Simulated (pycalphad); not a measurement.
An equivalent pycalphad script:

```python
from pycalphad import Database, equilibrium, calculate, variables as v
import numpy as np
db = Database('COST507.tdb')
comps = ['AL', 'LI', 'VA']
phases = ['AL2LI3', 'AL4LI9', 'ALLI', 'BCC_A2', 'FCC_A1', 'LIQUID']
eq = equilibrium(db, comps, phases, {v.X('LI'): 0.0184, v.T: np.arange(1100, 349, -25), v.P: 101325, v.N: 1}, output=['HM', 'SM'])
```

CALPHAD calculation (pycalphad, COST 507 light-alloy database (1999)), 1 atm. The database dates from 1999; later assessments differ in places, in temperatures and in the compounds included. Phase fractions are per mole of atoms. Diffusion is slow at the low end, where real alloys seldom reach equilibrium.

Results at three of the temperatures:

```
T = 1100.00 K, P = 101325 Pa, N = 1 mol of atoms
G = -51284 J/mol, H = 33666 J/mol, S = 77.23 J/(mol K)  (SER reference)
chemical potentials (J/mol): Al -50355, Li -100845
phase             fraction      x(Al)      x(Li)
LIQUID              1.0000     0.9816     0.0184
```

```
T = 825.00 K, P = 101325 Pa, N = 1 mol of atoms
G = -32498 J/mol, H = 14166 J/mol, S = 56.56 J/(mol K)  (SER reference)
chemical potentials (J/mol): Al -31688, Li -75687
phase             fraction      x(Al)      x(Li)
FCC_A1              1.0000     0.9816     0.0184
```

```
T = 400.00 K, P = 101325 Pa, N = 1 mol of atoms
G = -12395 J/mol, H = 1975 J/mol, S = 35.93 J/(mol K)  (SER reference)
chemical potentials (J/mol): Al -11745, Li -47102
phase             fraction      x(Al)      x(Li)
FCC_A1              0.9826     0.9897     0.0103
ALLI                0.0174     0.5256     0.4744
```

Changes of the phase set, refined by bisection:

```tsv
T (K)	phases above	phases below
934.1	LIQUID	FCC_A1
452.6	FCC_A1	ALLI + FCC_A1
```

Database names, with the compositions (at.%) that they take in these runs: ALLI: Al 52 Li 47. FCC_A1 is fcc.
